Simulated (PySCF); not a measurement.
Gas-phase reaction: 2 SiCl₃F + Cl₂ = 2 SiCl₄ + F₂

Energies from PySCF, thermal terms from the rigid-rotor harmonic-oscillator model, ideal gas at 1 bar. † marks an energy on the PBE0/def2-TZVP geometry and frequencies; other levels use their own. MP2 and CCSD(T) freeze the core. All species are closed-shell singlets. B3LYP is the form with VWN-RPA correlation. MP2 isn't extrapolated to the basis-set limit; its ΔH°(298 K) is 422.2 kJ in def2-SVP and 471.4 kJ in def2-TZVPP. CCSD(T) isn't extrapolated to the basis-set limit; its ΔH°(298 K) is 407.9 kJ in def2-SVP and 460.8 kJ in def2-TZVPP. The harmonic model lacks anharmonicity and excited electronic states, which grow with temperature; levels with a mode under 35 cm⁻¹ are left out.

```json
[
 {"level": "B3LYP/def2-TZVP†", "ΔE electronic, kJ": "474", "ΔH°(298 K), kJ": "472", "ΔS°(298 K), J/K": "-20", "ΔG°(2500 K), kJ": "516"},
 {"level": "CCSD(T)/def2-SVP†", "ΔE electronic, kJ": "410", "ΔH°(298 K), kJ": "408", "ΔS°(298 K), J/K": "-20", "ΔG°(2500 K), kJ": "453"},
 {"level": "MP2/def2-TZVPP†", "ΔE electronic, kJ": "473", "ΔH°(298 K), kJ": "471", "ΔS°(298 K), J/K": "-20", "ΔG°(2500 K), kJ": "516"},
 {"level": "PBE/def2-SVP", "ΔE electronic, kJ": "394", "ΔH°(298 K), kJ": "392", "ΔS°(298 K), J/K": "-21", "ΔG°(2500 K), kJ": "440"},
 {"level": "ωB97M-V/def2-TZVP†", "ΔE electronic, kJ": "460", "ΔH°(298 K), kJ": "458", "ΔS°(298 K), J/K": "-20", "ΔG°(2500 K), kJ": "503"},
 {"level": "ωB97X-V/def2-TZVP†", "ΔE electronic, kJ": "455", "ΔH°(298 K), kJ": "453", "ΔS°(298 K), J/K": "-20", "ΔG°(2500 K), kJ": "498"}
]
```
ΔH° is lowest at PBE/def2-SVP and highest at B3LYP/def2-TZVP†. No reference value is set beside these.
